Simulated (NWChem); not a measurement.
```json
[
 {"": "A", "SMILES": "C[SiH](C)Cl", "formula": "C2H7ClSi", "geometry optimised at": "PBE0/def2-SVP"},
 {"": "B", "SMILES": "F/C=C/O[SiH3]", "formula": "C2H5FOSi", "geometry optimised at": "PBE0/def2-SVP"},
 {"": "C", "SMILES": "[NH2][Cd][SiH3]", "formula": "CdSiNH5", "geometry optimised at": "PBE0/def2-SVP"},
 {"": "D", "SMILES": "N[SiH](N)O[SiH3]", "formula": "Si2N2H8O", "geometry optimised at": "B3LYP/6-31G* (spherical d)"}
]
```

Q: Rank by dipole moment, lowest first, as NWChem gives it at PBE0/def2-SVPD; def2 core potentials past Kr. Flexible species stand in one conformer each, which need not be the lowest.

A: C (0.87 D), D (1.24 D), B (1.77 D), A (2.28 D)
